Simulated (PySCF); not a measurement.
Gas-phase reaction: 2 GeI₂ + H₂O = GeI₄ + GeO + H₂

Method: PySCF energies plus ideal-gas RRHO corrections (1 bar). † marks an energy on the PBE0/def2-TZVP geometry and frequencies. MP2 freezes the core. All species are closed-shell singlets. B3LYP is the form with VWN-RPA correlation. I: scalar-relativistic def2 core potential, no spin-orbit coupling. Ge: all electrons, no relativistic terms. MP2 isn't extrapolated to the basis-set limit; its ΔH°(298 K) is -36.1 kJ in def2-SVP and -37.1 kJ in def2-TZVPP. The harmonic model lacks anharmonicity and excited electronic states, which grow with temperature; levels with a mode under 35 cm⁻¹ are left out. Soft modes under 120 cm⁻¹ make the harmonic entropy rough for GeI₂, GeI₄.

| level | ΔE electronic, kJ | ΔH°(298 K), kJ | ΔS°(298 K), J/K | ΔG°(1600 K), kJ |
|---|---|---|---|---|
| B3LYP/def2-TZVP† | 86 | 67 | -73 | 159 |
| MP2/def2-SVP† | -17 | -36 | -73 | 56 |
| PBE/def2-TZVP† | 74 | 55 | -73 | 147 |
| PBE0/def2-QZVP† | 86 | 68 | -73 | 160 |
| PBE0/def2-SVP† | 81 | 63 | -73 | 155 |
ΔH° is lowest at MP2/def2-SVP† and highest at PBE0/def2-QZVP†. No reference value is set beside these.
